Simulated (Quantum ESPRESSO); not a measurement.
Rb$_{2}$InBiCl$_{6}$, space group Fm-3m (No. 225):

```
CELL_PARAMETERS angstrom
      0.00000     5.70496     5.70496
      5.70496     0.00000     5.70496
      5.70496     5.70496     0.00000
ATOMIC_POSITIONS crystal
  Rb 0.75000 0.75000 0.75000
  Rb 0.25000 0.25000 0.25000
  In 0.50000 0.50000 0.50000
  Bi 0.00000 0.00000 0.00000
  Cl 0.76094 0.23906 0.23906
  Cl 0.23906 0.76094 0.76094
  Cl 0.23906 0.76094 0.23906
  Cl 0.76094 0.23906 0.76094
  Cl 0.23906 0.23906 0.76094
  Cl 0.76094 0.76094 0.23906
```
The cell comes from the Materials Project (a computed structure). It is Rb2InBiCl6 in Fm-3m; whether this form has been observed was not checked. Stability against distortions was not tested.

| site | Wyckoff letter | site symmetry |
|---|---|---|
| Rb | c | -43m |
| In | b | m-3m |
| Bi | a | m-3m |
| Cl | e | 4mm |

Cores are frozen. Against all-electron runs on small test molecules, this scheme's |Vzz| missed by −3 to −9 % on Cl.

Problem. Where does symmetry force the field gradient to vanish or to be axial, and what does PBE PAW (JTH datasets; density from pw.x of a modified build of Quantum ESPRESSO, gradients reconstructed from it by a script) give?

Solution. 
```csv
site,by symmetry,Vzz (a.u.),η_Q
Rb,vanishes (cubic site),0,–
In,vanishes (cubic site),0,–
Bi,vanishes (cubic site),0,–
Cl,"axial, η = 0 (an axis of order 3 or more)",1.097,0.00
```
